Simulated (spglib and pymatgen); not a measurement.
## Sr2LiCoN2 in P4₂/mnm

Space group P4₂/mnm (No. 136); a = 5.4296 Å, b = 5.4296 Å, c = 7.3820 Å, α = 90.00°, β = 90.00°, γ = 90.00°

```
atom  site  symmetry       x       y       z
----  ----  --------  ------  ------  ------
Li      2b      m.mm  0.0000  0.0000  0.5000
Sr      4d      -4..  0.0000  0.5000  0.2500
Co      2a      m.mm  0.0000  0.0000  0.0000
N       4g      m.2m  0.2647  0.2647  0.5000
```

Problem. Do the factor-group analysis of the Γ-point phonons.

Solution. Point group 4/mmm, 12 atoms in the primitive cell, 36 modes. Γ = A1g + A2g + 2B1g + 2B2g + 3Eg + A1u + 4A2u + 3B1u + 8Eu. Acoustic: A2u + Eu. IR active: 3A2u + 7Eu. Raman active: A1g + 2B1g + 2B2g + 3Eg. Silent: A2g + A1u + 3B1u. (Labels as in phonopy's character tables, standard setting.)

Problem. Can this crystal be polar, piezoelectric or chiral, and how many independent tensor components has it?

Solution. 
- Point group = 4/mmm
- Centre of inversion = yes
- Chiral (Sohncke) group = no
- Spontaneous polarisation = forbidden
- Dielectric tensor = 2 independent; non-zero ε11, ε22, ε33
- Piezoelectric tensor = all zero
- Elastic tensor = 6 independent; non-zero C11, C12, C13, C22, C23, C33, C44, C55, C66

(Cartesian frame: a along x, b in the xy plane; Voigt indices.)

Structure: Materials Project mp-569001, relaxed with DFT. (spglib and pymatgen; tolerance 0.01 Å.)
